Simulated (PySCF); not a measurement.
(Z)-pent-2-enenitrile (C5H7N), SMILES CC/C=C\C#N.

Geometry optimised at B3LYP-D3(BJ)/def2-SVP. The values are those of a single conformer.

The numbers are results of PBE0/def2-TZVP (PySCF), not measurements.

The molecule is in vacuum.

The total energy is -249.24843 hartree and the highest occupied level is -7.92 eV. The lowest empty level comes out as -1.42 eV, the orbital gap is 6.50 eV and the dipole moment is 4.33 D. The quadrupole, principal values (traceless, Buckingham form, about the centre of nuclear charge) comes out as -11.06, 1.75, 9.31 D·Å and the mean static polarisability is 65.5 bohr³ (9.70 Å³). The polarisability, principal values comes out as 46.7, 60.8, 88.8 bohr³.
